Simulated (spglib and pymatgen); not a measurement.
Simulated powder pattern, Cu Kα1, λ = 1.54056 Å (kinematic, ideal powder, no thermal factors, no anomalous dispersion; the 14 strongest lines at most, above 1 %, up to 2θ = 90°):

```
2θ (°)  I/Imax (%)
------  ----------
32.38          100
37.56           70
54.16           48
64.53           45
67.78           16
80.16          7.6
89.11           20
```

Pick the candidate that matches the pattern.
(A) ZrN, Fm-3m (No. 225), a = b = c = 4.5885 Å, α = β = γ = 90.00°
(B) YN, Fm-3m (No. 225), a = b = c = 4.8967 Å, α = β = γ = 90.00°
(C) TmIr, Pm-3m (No. 221), a = b = c = 3.3566 Å, α = β = γ = 90.00°
(D) TmN, Fm-3m (No. 225), a = b = c = 4.7856 Å, α = β = γ = 90.00°

D, TmN, Fm-3m (No. 225), a = b = c = 4.7856 Å, α = β = γ = 90.00°

Other candidates: ZrN, DFT-relaxed, Materials Project mp-1352; YN, DFT-relaxed, Materials Project mp-2114; TmIr, DFT-relaxed, Materials Project mp-11483.

Structure: Materials Project mp-1975, relaxed with DFT. Worked out with spglib and pymatgen to 0.01 Å.
